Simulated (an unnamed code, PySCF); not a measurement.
Al2H8N2O4, neutral, multiplicity 1. Atoms are numbered in the order given.

```xyz
16

Al     0.0000     0.0000     1.3946
Al     0.0000     0.0000    -1.3946
N     -1.3431     0.1629     0.0000
H     -2.0581    -0.5637     0.0000
H     -1.8220     1.0647     0.0000
O      0.0169     1.5152     2.2084
H      0.5612     1.6946     2.9755
O     -0.0169    -1.5152     2.2084
H     -0.5612    -1.6946     2.9755
N      1.3431    -0.1629     0.0000
H      1.8220    -1.0647     0.0000
H      2.0581     0.5637     0.0000
O      0.0169     1.5152    -2.2084
H      0.5612     1.6946    -2.9755
O     -0.0169    -1.5152    -2.2084
H     -0.5612    -1.6946    -2.9755
```

Geometry: PBE0-D3(BJ)/def2-SVP. The isomer is the one that the SMILES or the coordinates give; other isomers of the formula were not compared. One conformer was computed; it need not be the lowest.

Vertical ionisation energy (IE) and electron affinity (EA) in eV. Rows of orbital energies are one-electron estimates. Where ΔSCF, EOM or ADC give a negative EA the extra electron is unbound and the value depends on the basis.

| level | IE | EA |
|---|---|---|
| −ε(HOMO), −ε(LUMO), r2SCAN/def2-SVP (PySCF) | 6.52 | -0.26 |
| ΔSCF, CAM-B3LYP/def2-SVPD (unnamed code), final states of multiplicity 2 and 2 | [?] | [?] |

**Question.** Some entries are withheld; supply them. (An estimate is asked for; the answer gives what the named calculation found.)

**Answer.** 
- ΔSCF, CAM-B3LYP/def2-SVPD (unnamed code), final states of multiplicity 2 and 2, IE: 10.51
- ΔSCF, CAM-B3LYP/def2-SVPD (unnamed code), final states of multiplicity 2 and 2, EA: -0.59

**Question.** What vertical singlet–triplet gap does ΔSCF give with CAM-B3LYP/def2-SVPD (unnamed code)? (The exact figures need the calculation; the answer reports its results.)

**Answer.** 7.11 eV (triplet above singlet where positive).
